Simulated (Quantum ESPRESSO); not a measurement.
## Fixed-spin-moment curve of TmIn

Wanted: E(M) for TmIn from a parallel start.

Method: PBE with U = 4.8 eV on Tm f (atomic projectors); plane waves with SSSP 1.3 efficiency PBE potentials, no spin-orbit coupling, in Quantum ESPRESSO 7.5.

## 1. Starting point

It takes space group Pm-3m (No. 221, cubic). Conventional cell: a = 3.739 Å, b = 3.739 Å, c = 3.739 Å, α = 90.00°, β = 90.00°, γ = 90.00°. Nearest to Tm lie 8 In at 3.24 Å. Nearest to In lie 8 Tm at 3.24 Å. Farther neighbours are not listed.

Structure file:

```cif
data_structure
_symmetry_space_group_name_H-M 'P 1'
_symmetry_Int_Tables_number 1
_cell_length_a 3.7390
_cell_length_b 3.7390
_cell_length_c 3.7390
_cell_angle_alpha 90.000
_cell_angle_beta 90.000
_cell_angle_gamma 90.000
_cell_volume 52.27
loop_
_atom_site_label
_atom_site_type_symbol
_atom_site_fract_x
_atom_site_fract_y
_atom_site_fract_z
_atom_site_occupancy
Tm1 Tm 0.50000 0.50000 0.50000 1
In2 In 0.00000 0.00000 0.00000 1
```

The cell comes from the Crystallography Open Database.

## 2. The free run

The input, pw.in:

```
&CONTROL
  calculation = 'scf'
  prefix = 'pwscf'
  outdir = './tmp'
  pseudo_dir = './pseudo'
  disk_io = 'nowf'
/
&SYSTEM
  ibrav = 0
  celldm(1) = 8
  nat = 2
  ntyp = 2
  ecutwfc = 50
  ecutrho = 400
  nbnd = 26
  occupations = 'smearing'
  smearing = 'fd'
  degauss = 0.00734986
  nspin = 2
  starting_magnetization(1) = 0.087
  starting_magnetization(2) = 0
/
&ELECTRONS
  conv_thr = 4d-09
  electron_maxstep = 150
  mixing_beta = 0.3
/
ATOMIC_SPECIES
Tm    168.9342 Tm.paw.z_23.atompaw.wentzcovitch.v1.2.upf
In    114.8180 In.pbe-dn-rrkjus_psl.0.2.2.UPF
CELL_PARAMETERS alat
   0.8832107474970    0.0000000000000    0.0000000000000
   0.0000000000000    0.8832107474970    0.0000000000000
   0.0000000000000    0.0000000000000    0.8832107474970
ATOMIC_POSITIONS crystal
Tm      0.5000000000    0.5000000000    0.5000000000
In      0.0000000000    0.0000000000    0.0000000000
K_POINTS automatic
8 8 8 0 0 0
HUBBARD {atomic}
U Tm-4f 4.8000
```

Launch:

```bash
> OMP_NUM_THREADS=1 mpirun -n 2 pw.x -nk 2 -in pw.in > pw.out
```

Output:

```text
Program PWSCF v.7.5 starts

     file Tm.paw.z_23.atompaw.wentzcovitch.v1.2.upf: wavefunction(s)  6S 0P 5D 0D 4F 0F renormalized
     file In.pbe-dn-rrkjus_psl.0.2.2.UPF: wavefunction(s)  5S renormalized
     Message from routine setup:
     using ibrav=0 with symmetry is DISCOURAGED, use correct ibrav instead

     K-points division:     npool     =       2
     Subspace diagonalization in iterative solution of the eigenvalue problem:

     G-vector sticks info
     --------------------
     sticks:   dense  smooth     PW     G-vecs:    dense   smooth      PW
     Sum        1597     793    241                47497    16831    2897

     Using Slab Decomposition

     bravais-lattice index     =            0
     lattice parameter (alat)  =       8.0000  a.u.
     unit-cell volume          =     352.7467 (a.u.)^3
     number of atoms/cell      =            2
     number of atomic types    =            2
     number of electrons       =        36.00
     number of Kohn-Sham states=           26
     kinetic-energy cutoff     =      50.0000  Ry
     charge density cutoff     =     400.0000  Ry
     scf convergence threshold =      4.0E-09
     mixing beta               =       0.3000
     number of iterations used =            8  plain     mixing
     Exchange-correlation= PBE
                           (   1   4   3   4   0   0   0)
     Hubbard projectors: atomic
     Hubbard parameters of DFT+U (Dudarev formulation) in eV:
     U(Tm-4f) =  4.8000

     Internal variables: lda_plus_u =T, lda_plus_u_kind = 0

     Internal variables: orbital_resolved =F, hub_pot_fix =F, apply_U = F

     celldm(1)=   8.000000  celldm(2)=   0.000000  celldm(3)=   0.000000
     celldm(4)=   0.000000  celldm(5)=   0.000000  celldm(6)=   0.000000

     crystal axes: (cart. coord. in units of alat)
               a(1) = (   0.883211   0.000000   0.000000 )
               a(2) = (   0.000000   0.883211   0.000000 )
               a(3) = (   0.000000   0.000000   0.883211 )

     reciprocal axes: (cart. coord. in units 2 pi/alat)
               b(1) = (  1.132233  0.000000  0.000000 )
               b(2) = (  0.000000  1.132233  0.000000 )
               b(3) = (  0.000000  0.000000  1.132233 )

     PseudoPot. # 1 for Tm read from file:
     Tm.paw.z_23.atompaw.wentzcovitch.v1.2.upf
     Pseudo is Projector augmented-wave + core cor, Zval = 23.0
     Generated using ATOMPAW code
     Shape of augmentation charge: BESSEL
     Using radial grid of 1116 points,  8 beta functions with:
                l(1) =   0
                l(2) =   0
                l(3) =   1
                l(4) =   1
                l(5) =   2
                l(6) =   2
                l(7) =   3
                l(8) =   3
     Q(r) pseudized with 0 coefficients

     PseudoPot. # 2 for In read from file:
     In.pbe-dn-rrkjus_psl.0.2.2.UPF
     Pseudo is Ultrasoft + core correction, Zval = 13.0
     Generated using "atomic" code by A. Dal Corso  v.5.0.99 svn rev. 10869
     Using radial grid of 1241 points,  6 beta functions with:
                l(1) =   0
                l(2) =   0
                l(3) =   1
                l(4) =   1
                l(5) =   2
                l(6) =   2
     Q(r) pseudized with 0 coefficients

     atomic species   valence    mass     pseudopotential
     Tm               23.00   168.93420     Tm( 1.00)
     In               13.00   114.81800     In( 1.00)

     Starting magnetic structure
     atomic species   magnetization
     Tm              0.087
     In              0.000

     48 Sym. Ops., with inversion, found

   Cartesian axes

     site n.     atom                  positions (alat units)
         1        Tm     tau(   1) = (   0.4416054   0.4416054   0.4416054  )
         2        In     tau(   2) = (   0.0000000   0.0000000   0.0000000  )

     number of k points=    35  Fermi-Dirac smearing, width (Ry)=  0.0073
                       cart. coord. in units 2pi/alat
        k(    1) = (   0.0000000   0.0000000   0.0000000), wk =   0.0019531
        k(    2) = (   0.0000000   0.0000000   0.1415291), wk =   0.0117188
        k(    3) = (   0.0000000   0.0000000   0.2830581), wk =   0.0117188
        k(    4) = (   0.0000000   0.0000000   0.4245872), wk =   0.0117188
        k(    5) = (   0.0000000   0.0000000  -0.5661163), wk =   0.0058594
        [... 30 further k-points ...]

     Dense  grid:    47497 G-vectors     FFT dimensions: (  45,  45,  45)

     Smooth grid:    16831 G-vectors     FFT dimensions: (  32,  32,  32)

     Generating pointlists ...
     new r_m :   0.3155 (alat units)  2.5241 (a.u.) for type    1
     new r_m :   0.3155 (alat units)  2.5241 (a.u.) for type    2

     Initial potential from superposition of free atoms

     starting charge      35.9919, renormalised to      36.0000

     STARTING HUBBARD OCCUPATIONS:

     =================== HUBBARD OCCUPATIONS ===================
     ------------------------ ATOM    1 ------------------------
     Tr[ns(  1)] (up, down, total) =   7.00000  5.00000 12.00000
     Atomic magnetic moment for atom   1 =   2.00000
     [... lines left out ...]
     Number of occupied Hubbard levels =   12.0000

     Atomic wfc used for Hubbard projectors are NOT orthogonalized

     Starting wfcs are   41 randomized atomic wfcs
     Checking if some PAW data can be deallocated...

     Self-consistent Calculation

     iteration #  1     ecut=    50.00 Ry     beta= 0.30
     Davidson diagonalization with overlap
     ethr =  1.00E-02,  avg # of iterations =  3.7

     =================== HUBBARD OCCUPATIONS ===================
     ------------------------ ATOM    1 ------------------------
     Tr[ns(  1)] (up, down, total) =   7.01226  7.00820 14.02046
     Atomic magnetic moment for atom   1 =   0.00407
     [... lines left out ...]
     Number of occupied Hubbard levels =   14.0205

     total energy              =   -1090.14163188 Ry
     estimated scf accuracy    <       1.80797516 Ry

     total magnetization       =     0.16 Bohr mag/cell
     absolute magnetization    =     0.16 Bohr mag/cell

     iteration #  2     ecut=    50.00 Ry     beta= 0.30
     Davidson diagonalization with overlap
     ethr =  5.02E-03,  avg # of iterations =  3.8

     total energy              =   -1087.77728582 Ry
     estimated scf accuracy    <      33.40405165 Ry

     total magnetization       =     4.00 Bohr mag/cell
     absolute magnetization    =     4.05 Bohr mag/cell

     iteration #  3     ecut=    50.00 Ry     beta= 0.30
     Davidson diagonalization with overlap
     ethr =  5.02E-03,  avg # of iterations =  2.5

     total energy              =   -1090.94388498 Ry
     estimated scf accuracy    <       1.05721798 Ry

     total magnetization       =     0.14 Bohr mag/cell
     absolute magnetization    =     0.14 Bohr mag/cell

     [... further iterations left out ...]

     iteration # 23     ecut=    50.00 Ry     beta= 0.30
     Davidson diagonalization with overlap
     ethr =  2.50E-11,  avg # of iterations =  1.1

     total energy              =   -1091.08397070 Ry
     estimated scf accuracy    <          7.5E-09 Ry

     total magnetization       =     1.08 Bohr mag/cell
     absolute magnetization    =     1.10 Bohr mag/cell

     iteration # 24     ecut=    50.00 Ry     beta= 0.30
     Davidson diagonalization with overlap
     ethr =  2.09E-11,  avg # of iterations =  2.0

     total energy              =   -1091.08397070 Ry
     estimated scf accuracy    <       0.00000003 Ry

     total magnetization       =     1.08 Bohr mag/cell
     absolute magnetization    =     1.10 Bohr mag/cell

     iteration # 25     ecut=    50.00 Ry     beta= 0.30
     Davidson diagonalization with overlap
     ethr =  2.09E-11,  avg # of iterations =  1.0

     total energy              =   -1091.08397070 Ry
     estimated scf accuracy    <          6.2E-09 Ry

     total magnetization       =     1.08 Bohr mag/cell
     absolute magnetization    =     1.10 Bohr mag/cell

     iteration # 26     ecut=    50.00 Ry     beta= 0.30
     Davidson diagonalization with overlap
     ethr =  1.72E-11,  avg # of iterations =  1.0

     Magnetic moment per site  (integrated on atomic sphere of radius R)
     atom   1 (R=0.316)  charge= 21.3393  magn=  1.0888
     atom   2 (R=0.316)  charge= 11.8407  magn= -0.0062

     End of self-consistent calculation

     =================== HUBBARD OCCUPATIONS ===================
     ------------------------ ATOM    1 ------------------------
     Tr[ns(  1)] (up, down, total) =   6.96291  5.89328 12.85619
     Atomic magnetic moment for atom   1 =   1.06963
     [... lines left out ...]
     Number of occupied Hubbard levels =   12.8562

     [... lines left out ...]
     the Fermi energy is    12.7973 ev

!    total energy              =   -1091.08397070 Ry
     estimated scf accuracy    <          2.8E-09 Ry
     smearing contrib. (-TS)   =      -0.02081053 Ry
     internal energy E=F+TS    =   -1091.06316017 Ry

     The total energy is F=E-TS. E is the sum of the following terms:
     one-electron contribution =    -352.36611523 Ry
     hartree contribution      =     180.01737635 Ry
     xc contribution           =     -83.44928318 Ry
     ewald contribution        =    -348.16030004 Ry
     Hubbard energy            =       0.17080454 Ry
     one-center paw contrib.   =    -487.27564261 Ry

     total magnetization       =     1.08 Bohr mag/cell
     absolute magnetization    =     1.10 Bohr mag/cell

     convergence has been achieved in  26 iterations

=------------------------------------------------------------------------------=
   JOB DONE.
=------------------------------------------------------------------------------=
```

Wall time 86 s (2 MPI ranks of Arm Neoverse V2, shared host); peak memory 0.65 GiB.

Spin moment in the atom's sphere by atom:

| atom | spin moment in the atom's sphere (μB) |
| --- | --- |
| Tm1 | 1.09 |
| In2 | -0.01 |

Numbers from this step:

* smearing term TS: 0.2831 eV
* magnetization: 1.076 μB
* absolute magnetization: 1.104 μB
* final state: ferromagnetic

## 3. Moment fixed at 0 μB

The two spin channels are filled to separate Fermi energies, so that the total moment meets the target. Half of the up one less the down one is the slope dE/dM.

pw.in: that of step 2 with these lines changed.

```diff
@@ -19,4 +19,5 @@
   nspin = 2
-  starting_magnetization(1) = 0.087
+  starting_magnetization(1) = 0.0043
   starting_magnetization(2) = 0
+  tot_magnetization = 0
 /
```

Output:

```text
     [... lines left out ...]
Program PWSCF v.7.5 starts
     [... lines left out ...]
     number of atoms/cell      =            2
     [... lines left out ...]
     number of electrons       =        36.00 (up:  18.00, down:  18.00)
     number of Kohn-Sham states=           26
     kinetic-energy cutoff     =      50.0000  Ry
     charge density cutoff     =     400.0000  Ry
     scf convergence threshold =      4.0E-09
     [... lines left out ...]
     48 Sym. Ops., with inversion, found
     [... lines left out ...]
     number of k points=    35  Fermi-Dirac smearing, width (Ry)=  0.0073
     [... lines left out ...]
     iteration #150     ecut=    50.00 Ry     beta= 0.30
     [... lines left out ...]
     estimated scf accuracy    <       0.00000292 Ry
     total magnetization       =    -0.00 Bohr mag/cell
     absolute magnetization    =     0.00 Bohr mag/cell
     [... lines left out ...]
     convergence NOT achieved after 150 iterations: stopping
[key lines of the parts left out:]
total energy              =   -1091.06591805 Ry
```

Wall time 7.7 min (2 MPI ranks); peak memory 0.65 GiB.

Residual by cycle:

cycle, log10 residual and a bar from the least value:
```
        1        1.4 ##############################
       15       -0.5 ####################
       28       -3.3 ######
       42       -3.2 ######
       55       -4.4 
       69       -4.3 #
       82       -4.1 ##
       96       -4.3 
      109       -4.2 #
      123       -3.2 ######
      136       -4.1 ##
      150       -4.4
```

No converged result was reached; the numbers in the log don't describe the system.

After 150 cycles the residual stands at 4.0e-5, against 2.2e-4 at cycle 76 and a least value of 3.7e-5. The cap of 150 cycles in the input ended the loop.

## 4. Moment fixed at 0.279 μB

pw.in: that of step 3 with these lines changed.

```diff
@@ -19,5 +19,5 @@
   nspin = 2
-  starting_magnetization(1) = 0.0043
+  starting_magnetization(1) = 0.0121
   starting_magnetization(2) = 0
-  tot_magnetization = 0
+  tot_magnetization = 0.279
 /
```

Output:

```text
     [... lines left out ...]
Program PWSCF v.7.5 starts
     [... lines left out ...]
     number of atoms/cell      =            2
     [... lines left out ...]
     number of electrons       =        36.00 (up:  18.14, down:  17.86)
     number of Kohn-Sham states=           26
     kinetic-energy cutoff     =      50.0000  Ry
     charge density cutoff     =     400.0000  Ry
     scf convergence threshold =      4.0E-09
     [... lines left out ...]
     48 Sym. Ops., with inversion, found
     [... lines left out ...]
     number of k points=    35  Fermi-Dirac smearing, width (Ry)=  0.0073
     [... lines left out ...]
     iteration # 28     ecut=    50.00 Ry     beta= 0.30
     [... lines left out ...]
     Magnetic moment per site  (integrated on atomic sphere of radius R)
     atom   1 (R=0.316)  charge= 21.3800  magn=  0.6686
     atom   2 (R=0.316)  charge= 11.8317  magn= -0.1409
     [... lines left out ...]
     Tr[ns(  1)] (up, down, total) =   6.85203  6.09349 12.94552
     [... lines left out ...]
     the spin up/dw Fermi energies are    12.3757   13.0861 ev
!    total energy              =   -1091.07151354 Ry
     estimated scf accuracy    <          3.0E-09 Ry
     smearing contrib. (-TS)   =      -0.01928742 Ry
     [... lines left out ...]
     total magnetization       =     0.28 Bohr mag/cell
     absolute magnetization    =     1.18 Bohr mag/cell
     convergence has been achieved in  28 iterations
```

The job ended after 91 s (2 MPI ranks; peak memory 0.65 GiB).

Spin moment in the atom's sphere by atom:

| atom | spin moment in the atom's sphere (μB) |
| --- | --- |
| Tm1 | 0.669 |
| In2 | -0.141 |

Numbers from this step:

```
magnetization                                 : 0.279 μB
absolute magnetization                        : 1.181 μB
half the difference of the two Fermi energies : -355.2 meV
```

(Part 1 of 2 ends here.)

[Logs and program files are shortened in this print: banners, set-up blocks, solver, clock and traceback lines can be left out without a mark of their own.]

[Logs are printed without paths, hosts, clocks, repeated set-up lines and the standing remarks that a program may print on its own settings, such as how far it seeks lower states.]

[Hosts, paths, dates, database ids (printed as entryN), source tags and the programs' standing remarks are cut or masked in the printed files.]

[Where a cell is said to come from a database of computed structures, the database is the Materials Project.]
